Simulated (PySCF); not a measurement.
Gas-phase reaction: 2 InI + 2 H ⇌ 2 InH + I₂

Computed with PySCF (xtb for GFN2) and rigid-rotor harmonic-oscillator thermochemistry at 1 bar. † marks an energy on the PBE0/def2-TZVP geometry and frequencies; other levels use their own. MP2 freezes the core. Open shells (unrestricted): H (multiplicity 2); the rest are closed-shell singlets. GFN2 has no spin-polarisation term. I, In: scalar-relativistic def2 core potential, no spin-orbit coupling. InH: computed as isolated molecules; such fragments, hydroxides, amides, oligomers or adducts are transient or little studied in the gas. MP2 isn't extrapolated to the basis-set limit; its ΔH°(298 K) is 72.7 kJ in def2-SVP and 57.7 kJ in def2-TZVPP. The harmonic model lacks anharmonicity and excited electronic states, which grow with temperature; levels with a mode under 35 cm⁻¹ are left out.

| level | ΔE electronic, kJ | ΔH°(298 K), kJ | ΔS°(298 K), J/K | ΔG°(1400 K), kJ |
|---|---|---|---|---|
| GFN2-xTB | -95 | -88 | -86 | 46 |
| MP2/def2-TZVPP† | 46 | 58 | -89 | 199 |
| PBE/def2-SVP | 14 | 24 | -88 | 164 |
| PBE/def2-TZVP† | -1 | 11 | -89 | 152 |
| r2SCAN/def2-TZVP† | 6 | 18 | -89 | 159 |
| ωB97M-V/def2-TZVP† | -20 | -9 | -89 | 132 |
ΔH° is lowest at GFN2-xTB and highest at MP2/def2-TZVPP†. No reference value is set beside these.
